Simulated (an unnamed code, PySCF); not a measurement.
C₂HO₃, SMILES O=[C]C(O)=O, multiplicity 2. Atoms are numbered in the order given.

```xyz
6

O      0.2344     2.0622     0.0000
C      0.1438     0.8996     0.0000
C     -0.1362    -0.4809     0.0000
O     -1.2943    -0.8817     0.0000
O      0.9758    -1.2528     0.0000
H      0.6675    -2.1747     0.0000
```
Charge 0, spin multiplicity 2.

The structure is a stationary point at B3LYP-D3(BJ)/def2-SVP. The isomer is the one that the SMILES or the coordinates give; other isomers of the formula were not compared. The values are those of a single conformer.

Two levels are set side by side: PBE-D3(BJ)/def2-SVP (unnamed code) and B3LYP-D3(BJ)/def2-SVP (PySCF). Each level has its own optimised geometry; the coordinates shown are those of the second. Differences are taken from unrounded values.

```csv
quantity,B3LYP-D3(BJ)
mean bond length (Å),1.225
bond O1–C2 (Å),1.166
bond C2–C3 (Å),1.409
bond C3–O4 (Å),1.225
bond C3–O5 (Å),1.354
bond O5–H6 (Å),0.972
```

Question: What does PBE-D3(BJ) give, and how far is it from B3LYP-D3(BJ)? (Estimate from the structure and the level; the computed values follow.)

Answer: 
```json
[
 {"quantity": "mean bond length (Å)", "PBE-D3(BJ)": "1.234", "PBE-D3(BJ) minus B3LYP-D3(BJ)": "0.009"},
 {"quantity": "bond O1–C2 (Å)", "PBE-D3(BJ)": "1.178", "PBE-D3(BJ) minus B3LYP-D3(BJ)": "0.012"},
 {"quantity": "bond C2–C3 (Å)", "PBE-D3(BJ)": "1.410", "PBE-D3(BJ) minus B3LYP-D3(BJ)": "0.002"},
 {"quantity": "bond C3–O4 (Å)", "PBE-D3(BJ)": "1.240", "PBE-D3(BJ) minus B3LYP-D3(BJ)": "0.014"},
 {"quantity": "bond C3–O5 (Å)", "PBE-D3(BJ)": "1.361", "PBE-D3(BJ) minus B3LYP-D3(BJ)": "0.007"},
 {"quantity": "bond O5–H6 (Å)", "PBE-D3(BJ)": "0.981", "PBE-D3(BJ) minus B3LYP-D3(BJ)": "0.009"}
]
```

GGA bonds tend to be longer and softer than those of functionals with exact exchange. Differences between two approximate levels are no errors against the true value.
